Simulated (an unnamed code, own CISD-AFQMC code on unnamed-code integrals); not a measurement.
CH2O, SMILES `C=O` (lower singlet) (charge 0, multiplicity 1). This singlet lies 3.25 eV below the relaxed triplet at the level composite: frozen-core CCSD(T) with HF/cc-pVQZ and the correlation energy extrapolated as X^-3 from cc-pVTZ and cc-pVQZ, plus phaseless AFQMC minus CCSD(T) in cc-pVTZ // B3LYP-D3(BJ)/def2-TZVP (unnamed code).

Z-matrix (Å, degrees):
```
C
O 1 1.1988
H 1 1.1076 2 122.05
H 1 1.1076 3 115.90 2 180.00
```
Charge 0, spin multiplicity 1.

Frozen-core correlation energies in cc-pVDZ at a geometry from B3LYP-D3(BJ)/def2-TZVP, on an HF energy of -113.87663 Ha (<S^2> = 0.00). Wave-function levels are from the unnamed code, the walk from an own CISD-AFQMC code on the unnamed code integrals (time step 0.005/Ha, trial state from CCSD amplitudes, largest double 0.12).

| level | correlation energy (mHa) |
|---|---|
| MP2 | -316.0 |
| CCSD | -331.9 |
| CCSD(T) | -341.7 |
| CCSDTQ | -343.1 |

**Question.** What correlation energy does phaseless AFQMC give, and where does it lie among these levels?

**Answer.** -343.0 ± 0.4 mHa (one standard error). AFQMC minus each level: MP2 -27.0 mHa, CCSD -11.1 mHa, CCSD(T) -1.3 mHa, CCSDTQ +0.1 mHa.
